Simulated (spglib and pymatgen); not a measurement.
Simulated powder pattern, Cu Kα, λ = 1.54184 Å (kinematic, ideal powder, no thermal factors, no anomalous dispersion; the 14 strongest lines at most, above 1 %, up to 2θ = 90°):

```csv
2θ (°),I/Imax (%)
39.45,33
39.47,100
45.89,63
66.90,19
66.94,20
80.53,11
80.56,23
80.58,12
84.91,3.2
84.97,10
```

Question: Which structure gives this pattern?
A. HgPd3, Pm-3m (No. 221), a = b = c = 4.0194 Å, α = β = γ = 90.00°
B. Ge9Pd25, P-3 (No. 147), a = b = 7.4091 Å, c = 10.6619 Å, α = β = 90.00°, γ = 120.00°
C. Te2Mo, P-6m2 (No. 187), a = b = 3.5624 Å, c = 31.5633 Å, α = β = 90.00°, γ = 120.00°
D. MoPd4, R-3m, hexagonal axes (No. 166), a = b = 2.7959 Å, c = 34.2639 Å, α = β = 90.00°, γ = 120.00°

Answer: D, MoPd4, R-3m, hexagonal axes (No. 166), a = b = 2.7959 Å, c = 34.2639 Å, α = β = 90.00°, γ = 120.00°

Other candidates: Ge9Pd25, DFT-relaxed, Materials Project mp-15843; Te2Mo, DFT-relaxed, Materials Project mp-1025576; HgPd3, DFT-relaxed, Materials Project mp-863720.

Structure: Materials Project mp-1221442, relaxed with DFT. By spglib and pymatgen, symprec 0.01 Å.
